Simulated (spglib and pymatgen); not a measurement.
Nd2Se3: one structure

Space group I-42d (No. 122); a = 8.941 Å, b = 8.941 Å, c = 26.790 Å, α = 90.00°, β = 90.00°, γ = 90.00°

```tsv
atom	site	symmetry	x	y	z
Nd	16e	1	0.2585	0.1356	0.0393
Nd	8c	2..	0.0000	0.0000	0.1663
Nd	8d	.2.	0.2500	0.1191	0.3750
Se	16e	1	0.3186	0.0722	0.1456
Se	16e	1	0.1768	0.4298	0.3164
Se	16e	1	0.1732	0.0793	0.2664
```

Task: Which reflections appear in the electron diffraction pattern down [110]?

Result: one of each Friedel pair, out to 0.48 1/Å (kinematic intensities, thin crystal, no double diffraction; above 0.5 % of the strongest):

```tsv
hkl	g (1/Å)	d (Å)	I (%)
004	0.149	6.697	26
1 -1 2	0.175	5.717	38
1 -1 -2	0.175	5.717	38
1 -1 6	0.274	3.647	100
1 -1 -6	0.274	3.647	100
2 -2 0	0.316	3.161	1.0
2 -2 4	0.350	2.859	3.2
2 -2 -4	0.350	2.859	3.2
1 -1 10	0.405	2.467	13
1 -1 -10	0.405	2.467	13
2 -2 8	0.435	2.299	15
2 -2 -8	0.435	2.299	15
0 0 12	0.448	2.232	42
3 -3 2	0.480	2.082	21
3 -3 -2	0.480	2.082	21
```

Coordinates from mp-32688 of the Materials Project (computed, not measured). (spglib and pymatgen; tolerance 0.01 Å.)
